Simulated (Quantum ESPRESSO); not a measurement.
Cs2NaSbF6, space group Fm-3m (No. 225):

```xyz
10
Lattice="0.0000 4.6320 4.6320 4.6320 0.0000 4.6320 4.6320 4.6320 0.0000" Properties=species:S:1:pos:R:3 pbc="T T T"
Cs     6.9481     6.9481     6.9481
Cs     2.3160     2.3160     2.3160
Na     4.6320     4.6320     4.6320
Sb     0.0000     0.0000     0.0000
F      2.2254     4.6320     4.6320
F      7.0387     4.6320     4.6320
F      4.6320     2.2254     4.6320
F      4.6320     7.0387     4.6320
F      4.6320     4.6320     2.2254
F      4.6320     4.6320     7.0387
```
Geometry: a computed entry of the Materials Project; it was not checked against measured cells. It is Cs2NaSbF6 in Fm-3m; whether this form has been observed was not checked. Stability against distortions was not tested.

```json
[
 {"site": "Cs", "Wyckoff letter": "c", "site symmetry": "-43m"},
 {"site": "Na", "Wyckoff letter": "b", "site symmetry": "m-3m"},
 {"site": "Sb", "Wyckoff letter": "a", "site symmetry": "m-3m"},
 {"site": "F", "Wyckoff letter": "e", "site symmetry": "4mm"}
]
```

Cores are frozen. Against all-electron runs on small test molecules, this scheme's |Vzz| missed by −6 to +4 % (−29 % in KF) on F.

**Question.** Where does symmetry force the field gradient to vanish or to be axial, and what does PBE PAW (JTH datasets; density from pw.x of a modified build of Quantum ESPRESSO, gradients reconstructed from it by a script) give?

**Answer.** 
```csv
site,by symmetry,Vzz (a.u.),η_Q
Cs,vanishes (cubic site),0,–
Na,vanishes (cubic site),0,–
Sb,vanishes (cubic site),0,–
F,"axial, η = 0 (an axis of order 3 or more)",0.608,0.00
```
